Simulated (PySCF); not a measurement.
Gas-phase reaction: 3 Ge2H6 + 2 HBr ⇌ 5 GeH4 + GeBr2

Computed with PySCF and rigid-rotor harmonic-oscillator thermochemistry at 1 bar. † marks an energy on the PBE0/def2-TZVP geometry and frequencies; other levels use their own. MP2 freezes the core. 6-31G* has spherical d functions here. All species are closed-shell singlets. Br, Ge: all electrons, no relativistic terms. MP2 isn't extrapolated to the basis-set limit.

MP2/def2-TZVPP† gives ΔH°(298 K) = -9 kJ.

**Question.** What do ωB97M-V/def2-TZVP†, HF/6-31G*, PBE0/def2-SVP† give?

**Answer.** ωB97M-V/def2-TZVP†: -39 kJ; HF/6-31G*: -69 kJ; PBE0/def2-SVP†: -21 kJ. For scale, ΔH°(298 K) is -9 kJ at this level, -39 kJ at ωB97M-V/def2-TZVP†, and runs from -85 to 4 kJ over the 19 levels computed.
